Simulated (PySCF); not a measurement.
Gas-phase reaction: InI + I₂ = InI₃

Computed with PySCF and rigid-rotor harmonic-oscillator thermochemistry at 1 bar. † marks an energy on the PBE0/def2-TZVP geometry and frequencies; other levels use their own. MP2 freezes the core. All species are closed-shell singlets. B3LYP is the form with VWN-RPA correlation. I, In: scalar-relativistic def2 core potential, no spin-orbit coupling. MP2 isn't extrapolated to the basis-set limit; its ΔH°(298 K) is -246.6 kJ in def2-SVP and -221.8 kJ in def2-TZVPP. The harmonic model lacks anharmonicity and excited electronic states, which grow with temperature; levels with a mode under 35 cm⁻¹ are left out. Soft modes under 120 cm⁻¹ make the harmonic entropy rough for InI₃.

| level | ΔE electronic, kJ | ΔH°(298 K), kJ | ΔS°(298 K), J/K | ΔG°(1800 K), kJ |
|---|---|---|---|---|
| B3LYP/def2-TZVP† | -161 | -159 | -129 | 59 |
| BLYP/def2-TZVP† | -138 | -135 | -129 | 83 |
| HF/def2-TZVP† | -210 | -207 | -129 | 11 |
| MP2/def2-TZVPP† | -224 | -222 | -129 | -4 |
| PBE/def2-TZVP† | -173 | -170 | -129 | 48 |
| PBE0/def2-SVP† | -202 | -200 | -129 | 18 |
| PBE0/def2-TZVP | -196 | -193 | -129 | 24 |
| LDA/def2-TZVP† | -208 | -206 | -129 | 12 |
| ωB97X-V/def2-TZVP† | -213 | -210 | -129 | 7 |
ΔH° is lowest at MP2/def2-TZVPP† and highest at BLYP/def2-TZVP†. No reference value is set beside these.
